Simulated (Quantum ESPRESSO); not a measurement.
**How field gradients follow strain in BP (P6₃mc)**

```xyz
4
Lattice="3.1883 0.0000 0.0000 -1.5942 2.7612 0.0000 0.0000 0.0000 5.2901" Properties=species:S:1:pos:R:3 pbc="T T T"
B      1.5942     0.9204     2.6472
B      0.0000     1.8408     0.0022
P      1.5942     0.9204     4.6266
P      0.0000     1.8408     1.9816
```
The cell was made here from a computed Materials Project entry: atoms relaxed in the unchanged cell (PBE without dispersion, pw.x of a modified build of Quantum ESPRESSO, symmetry kept). The parent is BP in P6₃mc; whether this form has been observed was not checked. Stability against distortions was not tested.

The last row's change in full: strained by +2 % along the unique axis and by -1 % across it, atoms relaxed (PBE, pw.x of Quantum ESPRESSO); the other rows go along the same path.

Method: field gradients by the PAW reconstruction of the field gradient on a scalar-relativistic PBE ground state (Quantum ESPRESSO, JTH datasets), 20 Ha, k-mesh 8×8×4 through Γ. Values are those of the named site's first atom. Cores are frozen. Against all-electron runs on small test molecules, this scheme's |Vzz| missed by +19 % on B. P had no test against all-electron runs.

Unchanged cell: Vzz B (a.u.) = 0.016, Vzz P (a.u.) = 0.060.

Q: How do these values move along the path (axial strain (%): -2, +2)?

A: 
| axial strain (%) | Vzz B (a.u.) | Vzz P (a.u.) |
|---|---|---|
| -2 | -0.004 | -0.024 |
| 0 | 0.016 | 0.060 |
| +2 | 0.037 | 0.142 |

As single numbers, gradients under 0.02 a.u. lie near what cutoff and mesh leave (some 0.003 a.u. in our sweeps); these rows share cutoff and mesh counts, so their differences are steadier.
